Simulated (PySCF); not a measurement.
Gas-phase reaction: SnF2 + 2 O = SnO + F2O

Method: PySCF energies (xtb for GFN2) plus ideal-gas RRHO corrections (1 bar). † marks an energy on the PBE0/def2-TZVP geometry and frequencies; other levels use their own. MP2 and CCSD(T) freeze the core. Open shells (unrestricted): O (multiplicity 3, electronic degeneracy 9); the rest are closed-shell singlets. GFN2 has no spin-polarisation term. Spin-orbit splitting is ignored; it lowers the true energy and changes the entropy of O. Sn: scalar-relativistic def2 core potential, no spin-orbit coupling. MP2 isn't extrapolated to the basis-set limit; its ΔH°(298 K) is 101.1 kJ in def2-SVP and 50.0 kJ in def2-TZVPP. CCSD(T) isn't extrapolated to the basis-set limit; its ΔH°(298 K) is 135.4 kJ in def2-SVP and 96.4 kJ in def2-TZVPP. The harmonic model lacks anharmonicity and excited electronic states, which grow with temperature; levels with a mode under 35 cm⁻¹ are left out. Warning, large T1 diagnostic: SnO (CCSD(T)/def2-SVP†).

```tsv
level	ΔE electronic, kJ	ΔH°(298 K), kJ	ΔS°(298 K), J/K	ΔG°(1000 K), kJ
BLYP/def2-TZVP†	-21	-14	-128	121
CCSD(T)/def2-SVP†	129	135	-128	270
GFN2-xTB	-680	-674	-137	-530
HF/def2-TZVP†	632	639	-128	774
MP2/def2-SVP†	94	101	-128	236
PBE/def2-SVP	-78	-73	-126	59
PBE0/def2-QZVP†	84	91	-128	226
PBE0/def2-SVP†	75	82	-128	217
r2SCAN/def2-TZVP†	50	57	-128	191
ωB97M-V/def2-TZVP†	79	86	-128	221
ωB97X-V/def2-TZVP†	79	86	-128	220
```
ΔH° is lowest at GFN2-xTB and highest at HF/def2-TZVP†. No reference value is set beside these.
